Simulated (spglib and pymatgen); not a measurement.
## Dy(SiIr)2 structure problem

```cif
data_Dy2Ir4Si4
_chemical_formula_sum 'Dy2 Si4 Ir4'
_space_group_name_H-M_alt 'P4/nmm :1'
_space_group_IT_number 129
_space_group_name_Hall 'P 4ab 2ab -1ab'
_cell_length_a 4.07469
_cell_length_b 4.07469
_cell_length_c 9.71745
_cell_angle_alpha 90.000
_cell_angle_beta 90.000
_cell_angle_gamma 90.000
loop_
_space_group_symop_operation_xyz
  'x, y, z'
  '-y+1/2, x+1/2, z'
  '-x, -y, z'
  'y+1/2, -x+1/2, z'
  'x+1/2, -y+1/2, -z'
  '-y, -x, -z'
  '-x+1/2, y+1/2, -z'
  'y, x, -z'
  '-x+1/2, -y+1/2, -z'
  'y, -x, -z'
  'x+1/2, y+1/2, -z'
  '-y, x, -z'
  '-x, y, z'
  'y+1/2, x+1/2, z'
  'x, -y, z'
  '-y+1/2, -x+1/2, z'
loop_
_atom_site_label
_atom_site_type_symbol
_atom_site_symmetry_multiplicity
_atom_site_Wyckoff_symbol
_atom_site_fract_x
_atom_site_fract_y
_atom_site_fract_z
_atom_site_occupancy
Dy1 Dy 2 c 0.50000 0.00000 0.25331 1
Si1 Si 2 b 0.50000 0.50000 0.50000 1
Si2 Si 2 c 0.00000 0.50000 0.13076 1
Ir1 Ir 2 a 0.00000 0.00000 0.00000 1
Ir2 Ir 2 c 0.00000 0.50000 0.37112 1
```

**Question.** Compute the powder pattern for Cu Kα radiation (λ = 1.54184 Å).

**Answer.** Simulated powder pattern, Cu Kα, λ = 1.54184 Å (kinematic, ideal powder, no thermal factors, no anomalous dispersion; the 30 strongest lines at most, above 1 %, up to 2θ = 90°):

```csv
2θ (°),d (Å),I/Imax (%),hkl
9.10,9.717,7.9,(001)
27.54,3.239,28,(003)
28.59,3.122,29,(102)
31.04,2.881,13,(110)
32.41,2.762,67,(111)
35.40,2.536,64,(103)
36.25,2.478,100,(112)
37.00,2.429,4.0,(004)
44.47,2.037,67,(200)
46.74,1.943,5.0,(005)
49.05,1.857,21,(114)
52.14,1.754,26,(105)
53.11,1.725,20,(203)
53.72,1.706,11,(212)
58.08,1.588,31,(213)
59.19,1.561,4.1,(204)
61.62,1.505,4.8,(106)
64.71,1.441,22,(220)
66.19,1.412,14,(116)
66.49,1.406,7.2,(205)
70.89,1.329,21,(215)
71.70,1.316,8.3,(223)
74.25,1.277,13,(311)
75.97,1.253,7.1,(303)
76.11,1.251,6.0,(117)
76.48,1.245,23,(312)
78.79,1.215,6.3,(008)
79.11,1.211,4.8,(216)
85.26,1.138,9.5,(314)
87.65,1.113,6.2,(305)
```

Coordinates from mp-1079089 of the Materials Project (computed, not measured). Worked out with spglib and pymatgen to 0.01 Å.
